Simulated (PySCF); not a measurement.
Gas-phase reaction: 3 C₂F₆ = 2 C₂F₅ + 2 CF₄

Computed with PySCF and rigid-rotor harmonic-oscillator thermochemistry at 1 bar. † marks an energy on the PBE0/def2-TZVP geometry and frequencies; other levels use their own. MP2 and CCSD(T) freeze the core. Open shells (unrestricted): C₂F₅ (multiplicity 2); the rest are closed-shell singlets. C₂F₅: computed as isolated molecules; such fragments, hydroxides, amides, oligomers or adducts are transient or little studied in the gas. MP2 isn't extrapolated to the basis-set limit. CCSD(T) isn't extrapolated to the basis-set limit.

```tsv
level	ΔH°(298 K), kJ
CCSD(T)/def2-SVP†	…
MP2/def2-SVP†	370
MP2/def2-TZVPP†	…
PBE/def2-SVP	347
PBE0/def2-TZVP	333
```

### Question
Fill in the missing entries.

### Answer

- CCSD(T)/def2-SVP†, ΔH°(298 K), kJ: 361
- MP2/def2-TZVPP†, ΔH°(298 K), kJ: 377
